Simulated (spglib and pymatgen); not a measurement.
Ba$_{2}$NbP$_{2}$O$_{9}$F structure problem

The cell below is in an arbitrary setting: basis, origin, orientation and order of atoms are not standard.

```yaml
crystal:
  lattice:
    - [-9.42583, 7.00072, 0.80036]
    - [-8.05160, -3.82452, 5.03593]
    - [5.46437, 12.24302, -2.50528]
  atoms:
    - { symbol: Ba, position: [0.92849, 0.35768, 0.47904] }
    - { symbol: Ba, position: [0.77229, 0.87028, 0.49164] }
    - { symbol: Ba, position: [0.70559, 0.30018, 0.19774] }
    - { symbol: Ba, position: [0.54759, 0.82298, 0.22054] }
    - { symbol: F, position: [0.58529, 0.17208, 0.01844] }
    - { symbol: F, position: [0.56549, 0.15588, 0.50224] }
    - { symbol: Nb, position: [0.21079, 0.61808, 0.37344] }
    - { symbol: Nb, position: [0.75799, 0.07388, 0.32924] }
    - { symbol: O, position: [0.28179, 0.57438, 0.05444] }
    - { symbol: O, position: [0.90029, 0.98648, 0.66764] }
    - { symbol: O, position: [0.34439, 0.94938, 0.49204] }
    - { symbol: O, position: [0.03059, 0.41948, 0.66514] }
    - { symbol: O, position: [0.19899, 0.59338, 0.63604] }
    - { symbol: O, position: [0.41299, 0.60958, 0.61124] }
    - { symbol: O, position: [0.91879, 0.31128, 0.05694] }
    - { symbol: O, position: [0.92009, 0.00228, 0.18344] }
    - { symbol: O, position: [0.56359, 0.85388, 0.63194] }
    - { symbol: O, position: [0.04839, 0.09718, 0.59884] }
    - { symbol: O, position: [0.22059, 0.45678, 0.15364] }
    - { symbol: O, position: [0.84869, 0.69738, 0.02504] }
    - { symbol: O, position: [0.43499, 0.06638, 0.08924] }
    - { symbol: O, position: [0.06879, 0.55558, 0.07844] }
    - { symbol: O, position: [0.63119, 0.46918, 0.66604] }
    - { symbol: O, position: [0.45059, 0.74728, 0.02534] }
    - { symbol: O, position: [0.26469, 0.70538, 0.53304] }
    - { symbol: O, position: [0.13639, 0.21878, 0.19884] }
    - { symbol: P, position: [0.07989, 0.27658, 0.68244] }
    - { symbol: P, position: [0.29289, 0.35178, 0.96984] }
    - { symbol: P, position: [0.40129, 0.88938, 0.00744] }
    - { symbol: P, position: [0.18989, 0.81338, 0.71924] }
```

**Question.** What is the symmetry of this crystal? Give space group, standard cell and sites.

**Answer.** Monoclinic, point group 2, Pearson symbol mP30; the primitive cell holds 30 atoms. Sites, in one of the equivalent choices of origin:

Space group P2₁ (No. 4); a = 7.1952 Å, b = 7.2832 Å, c = 9.1635 Å, α = 90.00°, β = 91.20°, γ = 90.00°

| atom | site | symmetry | x | y | z |
|---|---|---|---|---|---|
| Ba | 2a | 1 | 0.3290 | 0.1360 | 0.4324 |
| Ba | 2a | 1 | 0.6719 | 0.8598 | 0.0718 |
| Nb | 2a | 1 | 0.0236 | 0.4938 | 0.2485 |
| P | 2a | 1 | 0.8050 | 0.1443 | 0.4266 |
| P | 2a | 1 | 0.1958 | 0.8565 | 0.0730 |
| O | 2a | 1 | 0.6773 | 0.2811 | 0.5007 |
| O | 2a | 1 | 0.6773 | 0.2185 | 0.0005 |
| O | 2a | 1 | 0.0420 | 0.5661 | 0.4620 |
| O | 2a | 1 | 0.9553 | 0.4353 | 0.0385 |
| O | 2a | 1 | 0.9323 | 0.2401 | 0.3115 |
| O | 2a | 1 | 0.0669 | 0.7613 | 0.1885 |
| O | 2a | 1 | 0.3065 | 0.0165 | 0.1402 |
| O | 2a | 1 | 0.3059 | 0.4841 | 0.6400 |
| O | 2a | 1 | 0.2599 | 0.4196 | 0.2322 |
| F | 2a | 1 | 0.2599 | 0.0848 | 0.7320 |

Structure: Materials Project mp-1228528, relaxed with DFT. (spglib and pymatgen; tolerance 0.01 Å.)
